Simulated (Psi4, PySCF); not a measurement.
Here is a job for Psi4.
```
memory 2 GB

molecule mol {
0 1
N    -0.000000   -0.000000   -1.835109
C    -0.000000   -0.000000   -0.689099
C     0.000000    0.000000    0.689099
N     0.000000    0.000000    1.835109
}

set {
  basis 6-31g*
  reference rhf
  scf_type pk
  puream true
  d_convergence 1e-8
}

energy('scf')
print_variables()
```

Give the equivalent PySCF input.

Several could match; the one computed here: 
```python
from pyscf import gto, scf

mol = gto.Mole()
mol.atom = '''
    N    -0.000000   -0.000000   -1.835109
    C    -0.000000   -0.000000   -0.689099
    C     0.000000    0.000000    0.689099
    N     0.000000    0.000000    1.835109
'''
mol.basis = '6-31g*'
mol.charge = 0
mol.spin = 0
mol.verbose = 4
mol.build()

mf = scf.RHF(mol)
mf.kernel()
```

Both were run: Psi4 gave -184.589181 Eh and PySCF -184.589181 Eh, 0.000 mEh apart.
